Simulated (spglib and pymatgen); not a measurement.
Simulated powder pattern, Co Kα, λ = 1.79026 Å (kinematic, ideal powder, no thermal factors, no anomalous dispersion; the 14 strongest lines at most, above 1 %, up to 2θ = 90°):

```csv
2θ (°),I/Imax (%)
38.56,100
43.67,18
44.40,17
46.36,15
64.04,12
65.57,11
66.13,10
76.78,14
77.82,13
80.66,12
82.65,12
```

Problem. To which candidate does the pattern belong?
A. SmSnPt, P-62m (No. 189), a = b = 7.5542 Å, c = 4.0857 Å, α = β = 90.00°, γ = 120.00°
B. InSnCl3, R-3, hexagonal axes (No. 148), a = b = 7.9744 Å, c = 20.1164 Å, α = β = 90.00°, γ = 120.00°
C. Sm2(InSn)3, Pmmm (No. 47), a = 4.7380 Å, b = 4.8136 Å, c = 9.0969 Å, α = β = γ = 90.00°
D. In3SnAu4, Pmm2 (No. 25), a = 3.7694 Å, b = 4.2398 Å, c = 10.6837 Å, α = β = γ = 90.00°

Solution. C, Sm2(InSn)3, Pmmm (No. 47), a = 4.7380 Å, b = 4.8136 Å, c = 9.0969 Å, α = β = γ = 90.00°

Other candidates: SmSnPt, DFT-relaxed, Materials Project mp-21007; In3SnAu4, DFT-relaxed, Materials Project mp-1223891; InSnCl3, DFT-relaxed, Materials Project mp-998567.

Structure: Materials Project mp-1219315, relaxed with DFT. Analysis: spglib and pymatgen, 0.01 Å.
